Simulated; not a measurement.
**YGe$_{2}$ structure problem**

Space group P6/mmm (No. 191); a = b = 4.411 Å, c = 3.899 Å, α = β = 90.00°, γ = 120.00°

```tsv
atom	site	symmetry	x	y	z
Y	1a	6/mmm	0.0000	0.0000	0.0000
Ge	2d	-6m2	0.3333	0.6667	0.5000
```

Task: List the strongest reflections for neutron radiation (λ = 1.5401 Å).

Result: Simulated powder pattern, neutron, λ = 1.5401 Å (kinematic, ideal powder, no thermal factors, coherent scattering alone; the 30 strongest lines at most, above 1 %, up to 2θ = 90°):

| 2θ (°) | d (Å) | I/Imax (%) | hkl |
|---|---|---|---|
| 22.78 | 3.899 | 9.7 | (0001) |
| 32.78 | 2.729 | 100 | (1 0 -1 1) |
| 40.87 | 2.206 | 77 | (1 1 -2 0) |
| 46.53 | 1.949 | 20 | (0002) |
| 47.30 | 1.920 | 15 | (1 1 -2 1) |
| 53.35 | 1.715 | 42 | (2 0 -2 1) |
| 63.63 | 1.461 | 74 | (1 1 -2 2) |
| 69.32 | 1.354 | 57 | (2 1 -3 1) |
| 72.67 | 1.300 | 1.3 | (0003) |
| 74.42 | 1.273 | 30 | (3 0 -3 0) |
| 77.49 | 1.230 | 25 | (1 0 -1 3) |
| 79.01 | 1.210 | 7.2 | (3 0 -3 1) |
| 86.90 | 1.120 | 6.5 | (1 1 -2 3) |
| 88.58 | 1.103 | 25 | (2 2 -4 0) |

The structure was relaxed: PBE, not spin-polarised, no dispersion term. These elements were put into this structure type; it need not be a real phase. Analysis: spglib and pymatgen, 0.01 Å.
